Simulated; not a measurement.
## Input and output of a self-consistent single point for ZrPbO3 (Pm-3m, 5 atoms in the cell) (unnamed code)

Computed with HSE06, default PAW files made with PBE (plane waves; the unnamed code).

Input as run:

Input for the unnamed code:
```yaml
# ZrPbO3
crystal:
  lattice:
    - [4.15042600, 0.00000000, 0.00000000]
    - [0.00000000, 4.15042600, 0.00000000]
    - [0.00000000, 0.00000000, 4.15042600]
  atoms:
    - { symbol: Zr, position: [0.00000000, 0.00000000, 0.00000000] }
    - { symbol: Pb, position: [0.50000000, 0.50000000, 0.50000000] }
    - { symbol: O, position: [0.50000000, 0.00000000, 0.00000000] }
    - { symbol: O, position: [0.00000000, 0.50000000, 0.00000000] }
    - { symbol: O, position: [0.00000000, 0.00000000, 0.50000000] }
basis:
  ecutwfc: 420.0
kpoints:
  mp_grid: { grid: [4, 4, 4] }
hamiltonian:
  xc: hse06
  pseudopotentials: { kind: paw }
scf:
  occupations: { method: fixed }
output:
  forces: true
  eigenvalues: true
  stress: true
```

Log, with long lists cut:

```
WARN output.stress: scf.convergence.dr2_threshold = 1e-7 eV (the SCF's general default) is looser than the 5e-10 eV advised for a printed stress (1e-10 eV for …
WARN output.stress: scf.exx.energy_threshold = 1e-6 eV is looser than the 5e-8 eV advised for a stress under a hybrid functional (1e-8 eV for each atom of the …
WARN dft: RAYON_NUM_THREADS=1 ignored (pool sized by the plan → 1); use --threads N
Pseudopotentials: kind: paw
Pseudopotential: Zr, paw, valence charge 12
Pseudopotential: Pb, paw, valence charge 14
Pseudopotential: O, paw, valence charge 6
davidson cushion auto → on  (no smearing: the cushion is to keep the highest requested band from converging to the state above it …
Crystal: 5 atoms, lattice volume = 71.495 Å³
Basis set: ecut = 420 eV, 1365 PW (Γ), exchange–correlation on 60×60×60 points (8 copies of the dense FFT grid, shifted against one another)
Bands: 27, of which v1, the nominal top of the filled ones, is band 22 counted from 1 (21 counted from 0)
Symmetry: 48 space group operations
Space group: Pm-3m (ITA 221), of the structure as read, at distance tolerance 4.2e-5 Å
k-points: 10 of 64
PAW frozen core: Zr, regenerated for the run's functional, and the local potential with it
PAW frozen core: Pb, regenerated for the run's functional, and the local potential with it
PAW frozen core: O, regenerated for the run's functional, and the local potential with it
Initial density: superposition of atomic densities (neutral atoms: chi_scale 0, normalization atom), corrected by the library's trained network
Initial wavefunctions: pseudopotential atomic-orbital guess
Eigensolver: davidson
Functional: x = pbe(κ = 0.804, μ = 0.2195149727645171), c = pbe(β = 0.06672455060314922), warm-up for x = pbe(κ = 0.804, μ = 0.2195149727645171) + 0.25 (exact − pbe) at short range (hse, ω = 0.20786987370883472 Å⁻¹), c = pbe(β = [...]
   [... inner SCF lines left out ...]
SCF 1 stopped early in 2 iterations: F = -17797.219683 eV  dr2 = 3.66e-4
Functional: x = pbe(κ = 0.804, μ = 0.2195149727645171) + 0.25 (exact − pbe) at short range (hse, ω = 0.20786987370883472 Å⁻¹), c = pbe(β = 0.06672455060314922); HSE06 as pw.x's `hse` composes it (authors' and Libxc's form: `xc: wpbeh`)
Exchange kernel: α = 0.2500, screened, ω = 0.2079 Å⁻¹, Wigner–Seitz truncation, v(0) = 1037.8253 eV·Å³, q-mesh 4×4×4, nearest image of the exchange supercell L = 16.60 Å, pair-density grid 20×20×20, without the augmentation charges, whose exchange [...]
SCF 2 stopped early in 6 iterations: F = -17802.494106 eV  dr2 = 2.16e-5
hybrid outer 1: dexx = +2.572e-2 eV, tail = 7.63e-5 eV
Exchange kernel: α = 0.2500, screened, ω = 0.2079 Å⁻¹, Wigner–Seitz truncation, v(0) = 1037.8253 eV·Å³, q-mesh 4×4×4, nearest image of the exchange supercell L = 16.60 Å, pair-density grid 20×20×20, without the augmentation charges, whose exchange [...]
SCF 3 converged in 4 iterations: F = -17802.493780 eV  dr2 = 5.08e-9
hybrid outer 2: dexx = +1.481e-6 eV, tail = 2.22e-8 eV, Δε = 4.65e-3 eV (about 1.04e-4 eV left of the loop's levels)
the search or the solves at the SCF's close seem to have found levels that the self-consistency loop had missed (the run counts 1) …
hybrid SCF converged: 2 outer / 10 inner (+2 warm-up), last move |dexx| = 1.48e-6 eV, tail = 2.22e-8 eV
Stability not checked (fock_operator)
Free energy (F): -17802.493780 eV
Frozen-core exchange: fock
Harris-Foulkes:  -17802.493780 eV  (|F-HF|=1.09e-10)
Internal energy: -17802.493780 eV  (E = F + TS)
E sigma→0 (E₀):  -17802.493780 eV
Fermi energy:    8.876486 eV
--- Per-component energies (eV) ---
  E_band       = -201.183098
  E_kinetic    = 1149.794626
  E_local      = -2497.253332  (includes V_loc(G=0)·N_el)
  E_nonlocal   = 564.339061
  E_hartree    = 894.609395
  E_xc         = -485.579728
  E_vxc        = -485.523378  (∫ρ·V_xc dr)
  E_exx        = -121.161401  (= α·E_x^exact, valence–valence)
  E_paw        = -13835.208905  (= ΣΔE_a)
  E_vpaw       = -479.443955  (= ΣTr[D̂ρ^β])
  E_aug_tail   = 0.007480  (compensation charges beyond the density's cutoff)
  E_ewald      = -3471.897809
  E_core_change = -0.143167  (= ΣΔE_core)
  E_smearing   = -0.000000  (= −TS)
  E_closure    = -0.000000  (closes the sum)
  Σ components = -17802.493780   (vs F -17802.493780, Δ=-3.64e-12)
--- Forces (eV/Å), atoms counted from 1 ---
  atom   1  Zr     0.00000000    -0.00000000    -0.00000000
   [... zero for the other atoms too ...]
  max |Σ_I F_I| component: 5.75e-29 eV/Å
--- Stress (GPa, compression-positive) ---
       -0.129600       0.000000       0.000000
       -0.000000      -0.129600       0.000000
        0.000000       0.000000      -0.129600
  P = ⅓ Tr σ = -0.1296 GPa (-1.296 kbar)
  The stress holds the Pulay correction. Without it, at fixed plane waves, as pw.x and ABINIT print it: P = -0.5371 GPa
--- Band table (eV; the first three rows and the last of 10) ---
  k-point 0: bands = ["-41.0482", "-17.8725", "-17.8725", "-17.8725", "-9.7259", "-9.2506", "-9.2506", "-8.2168", "-8.2168", "-8.2168", "-8.1101", "-8.1101", "2.6667", "5.9915", "5.9915", "5.9915", "7.6160", "7.6160", "7.6160", "8.1528", "8.1528", [...]
  k-point 1: bands = ["-41.0461", "-18.0553", "-17.8671", "-17.8671", "-9.5393", "-9.1840", "-8.8134", "-8.2277", "-8.2277", "-8.2158", "-8.1822", "-8.0438", "2.0761", "5.7531", "6.0627", "6.0627", "7.2554", "7.2554", "7.4825", "7.7419", "8.1054", [...]
  k-point 2: bands = ["-41.0439", "-18.2244", "-17.8617", "-17.8617", "-9.4420", "-9.1060", "-8.4138", "-8.2656", "-8.2386", "-8.2386", "-8.2148", "-7.7979", "1.6411", "4.4327", "6.0820", "6.0820", "6.9796", "6.9796", "7.3565", "8.1290", "8.1290", [...]
  k-point 9: bands = ["-41.0353", "-18.1983", "-18.1983", "-18.1983", "-8.5585", "-8.5585", "-8.5585", "-8.1856", "-8.1856", "-7.5649", "-7.5649", "-7.5649", "2.9770", "3.8927", "3.8927", "3.8927", "4.4028", "4.4028", "4.7589", "8.7006", "8.7006", [...]
```

The run converged, with 12 iterations in all over 3 SCF loops.

The starting cell comes from a database of computed structures (which also holds hypothetical and non-ambient phases and stackings), without a prior relaxation at this level. Its lattice was rescaled by a random factor within 2.5 % of one. Spin-orbit coupling is off. The unnamed code's pressure includes its estimate of the finite-basis (Pulay) stress.

Cost on one core of a shared machine: roughly 60 s.
